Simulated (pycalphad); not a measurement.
All values are pycalphad results on the COST 507 light-alloy database (1999) (1 atm), not direct measurements. These are 1990s assessments: newer ones move some temperatures and phases. Kinetics are ignored, which matters at the lower temperatures.

Al-91.3Mn (at.%): equilibrium cooling sequence

```csv
T (K),phases above,phases below
1568.0,LIQUID,BCC_A2 + LIQUID
1563.0,BCC_A2 + LIQUID,BCC_A2
1347.8,BCC_A2,BCC_A2 + FCC_A1
1330.9,BCC_A2 + FCC_A1,CUB_A13 + FCC_A1
1330.1,CUB_A13 + FCC_A1,CUB_A13
748.2,CUB_A13,CBCC_A12 + CUB_A13
558.8,CBCC_A12 + CUB_A13,CBCC_A12
```

Changes were sought between steps of 75 K, so a narrower field can be missed.

FCC_A1 is fcc; BCC_A2 is bcc; CBCC_A12 is α-Mn; CUB_A13 is β-Mn.
